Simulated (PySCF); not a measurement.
BeF (SMILES [Be+][F]), charge +1, singlet, geometry from GFN2-xTB (such geometries of metal compounds can be far from the true shape); PBE/def2-SVP (PySCF).

Here is a job for PySCF.
```python
from pyscf import gto, scf, dft

mol = gto.Mole()
mol.atom = '''
    Be   -0.000000   -0.000000   -0.909399
    F     0.000000    0.000000    0.404177
'''
mol.basis = 'def2-svp'
mol.charge = 1
mol.spin = 0
mol.verbose = 4
mol.build()

mf = dft.RKS(mol)
mf.xc = 'pbe'
mf.kernel()
mf.analyze()
```

The log (banner, timings and long lists left out):

```
PySCF version 2.14.0

[INPUT] verbose = 4
[INPUT] num. atoms = 2
[INPUT] num. electrons = 12
[INPUT] charge = 1
[INPUT] spin (= nelec alpha-beta = 2S) = 0
[INPUT] symmetry False subgroup None
[INPUT] Mole.unit = angstrom
[INPUT] Symbol           X                Y                Z      unit          X                Y                Z       unit  Magmom
[INPUT]  1 Be     0.000000000000   0.000000000000  -0.909399000000 AA    0.000000000000   0.000000000000  -1.718515047953 Bohr   0.0
[INPUT]  2 F      0.000000000000   0.000000000000   0.404177000000 AA    0.000000000000   0.000000000000   0.763783835848 Bohr   0.0

nuclear repulsion = 14.5026854884072
number of shells = 11
number of NR pGTOs = 43
number of NR cGTOs = 23
basis = def2-svp
ecp = {}

******** <class 'pyscf.dft.rks.RKS'> ********
method = RKS
initial guess = minao
damping factor = 0
level_shift factor = 0
DIIS = <class 'pyscf.scf.diis.CDIIS'>
diis_start_cycle = 1
diis_space = 8
diis_damp = 0
SCF conv_tol = 1e-09
SCF conv_tol_grad = None
SCF max_cycles = 50
direct_scf = True
direct_scf_tol = 1e-13
XC library pyscf.dft.libxc version 7.1.2
    S. Lehtola, C. Steigemann, M. J. T. Oliveira, and M. A. L. Marques,  SoftwareX 7, 1–5 (2018)
XC functionals = pbe
    J. P. Perdew, K. Burke, and M. Ernzerhof,  Phys. Rev. Lett. 77, 3865 (1996)
    J. P. Perdew, K. Burke, and M. Ernzerhof,  Phys. Rev. Lett. 78, 1396 (1997)
    J. P. Perdew, K. Burke, and M. Ernzerhof,  Phys. Rev. Lett. 77, 3865 (1996)
    J. P. Perdew, K. Burke, and M. Ernzerhof,  Phys. Rev. Lett. 78, 1396 (1997)
radial grids:
    Treutler-Ahlrichs [JCP 102, 346 (1995); DOI:10.1063/1.469408] (M4) radial grids

becke partition: Becke, JCP 88, 2547 (1988); DOI:10.1063/1.454033
pruning grids: <function nwchem_prune>
grids dens level: 3
symmetrized grids: False
atomic radii adjust function: <function treutler_atomic_radii_adjust>
small_rho_cutoff = 0
Set gradient conv threshold to 3.16228e-05
Initial guess from minao.
tot grids = 27984
init E= -114.43822394831
  HOMO = -0.514437649821557  LUMO = -0.164289470542131  gap/eV = 9.52802
cycle= 1 E= -113.946531980047  delta_E= 0.492  |g|= 0.656  |ddm|= 1.69
  HOMO = -0.480382062012525  LUMO = -0.45693463022099  gap/eV = 0.63804
cycle= 2 E= -112.160572203731  delta_E= 1.79  |g|= 3.17  |ddm|= 2.35
  HOMO = -0.63728787559442  LUMO = -0.443174482270586  gap/eV = 5.28209
cycle= 3 E= -114.031871539828  delta_E= -1.87  |g|= 0.172  |ddm|= 1.93
  HOMO = -0.640835284394204  LUMO = -0.455743594329729  gap/eV = 5.03660
cycle= 4 E= -114.035542233457  delta_E= -0.00367  |g|= 0.0492  |ddm|= 0.0727
  HOMO = -0.646259370196561  LUMO = -0.453467084517476  gap/eV = 5.24615
cycle= 5 E= -114.036030302917  delta_E= -0.000488  |g|= 0.00758  |ddm|= 0.0345
  HOMO = -0.647325343275826  LUMO = -0.453349794853478  gap/eV = 5.27834
cycle= 6 E= -114.036040719849  delta_E= -1.04e-05  |g|= 0.000321  |ddm|= 0.00474
  HOMO = -0.647322847922283  LUMO = -0.45334255340039  gap/eV = 5.27847
cycle= 7 E= -114.036040735432  delta_E= -1.56e-08  |g|= 1.07e-05  |ddm|= 0.000221
  HOMO = -0.647322160235956  LUMO = -0.453340325164205  gap/eV = 5.27851
cycle= 8 E= -114.036040735461  delta_E= -2.9e-11  |g|= 2.38e-06  |ddm|= 1.24e-05
  HOMO = -0.647321060698285  LUMO = -0.453340483281228  gap/eV = 5.27848
Extra cycle  E= -114.036040735456  delta_E= 5.14e-12  |g|= 5.86e-06  |ddm|= 5.31e-06
converged SCF energy = -114.036040735456
**** SCF Summaries ****
Total Energy =                        -114.036040735455600
Nuclear Repulsion Energy =              14.502685488407220
One-electron Energy =                 -183.443156634129849
Two-electron Energy =                   54.904430410267018
Two-electron Coulomb Energy =           67.850375909247774
DFT Exchange-Correlation Energy =      -12.945945498980757
HOMO-LUMO gap [eV] =                     5.278480372478029
**** MO energy ****
MO #1   energy= -24.5328257592217  occ= 2
MO #2   energy= -4.34079865471257  occ= 2
MO #3   energy= -1.3376436652017   occ= 2
MO #4   energy= -0.686014715645914 occ= 2
MO #5   energy= -0.647321060698291 occ= 2
MO #6   energy= -0.647321060698285 occ= 2
MO #7   energy= -0.453340483281228 occ= 0
MO #8   energy= -0.300209144875696 occ= 0
MO #9   energy= -0.300209144875695 occ= 0
MO #10  energy= -0.152270571095644 occ= 0
MO #11  energy= -0.101930061813504 occ= 0
MO #12  energy= -0.0528952385040538 occ= 0
MO #13  energy= -0.0528952385040533 occ= 0
MO #14  energy= 0.107542303730887  occ= 0
 ** Mulliken pop on meta-lowdin orthogonal AOs  **
 ** Mulliken pop  **
pop of  0 Be 1s           1.99978
pop of  0 Be 2s           0.14246
pop of  0 Be 3s           0.00342
pop of  0 Be 2px          0.08569
pop of  0 Be 2py          0.08569
pop of  0 Be 2pz          0.01742
pop of  0 Be 3px          0.00705
pop of  0 Be 3py          0.00705
pop of  0 Be 3pz          0.01377
pop of  1 F 1s            1.99996
pop of  1 F 2s            1.92081
pop of  1 F 3s            0.00191
pop of  1 F 2px           1.90392
pop of  1 F 2py           1.90392
pop of  1 F 2pz           1.89592
pop of  1 F 3px           0.00109
pop of  1 F 3py           0.00109
pop of  1 F 3pz           0.00088
pop of  1 F 3dxy          0.00000
pop of  1 F 3dyz          0.00226
pop of  1 F 3dz^2         0.00367
pop of  1 F 3dxz          0.00226
pop of  1 F 3dx2-y2       0.00000
 ** Mulliken atomic charges  **
charge of    0Be =      1.63768
charge of    1F =     -0.63768

WARN: System has nonzero charge 1; the dipole moment is origin-dependent.
Location of origin: [0. 0. 0.]

Dipole moment(X, Y, Z, Debye):  0.00000, -0.00000, -7.47518
```
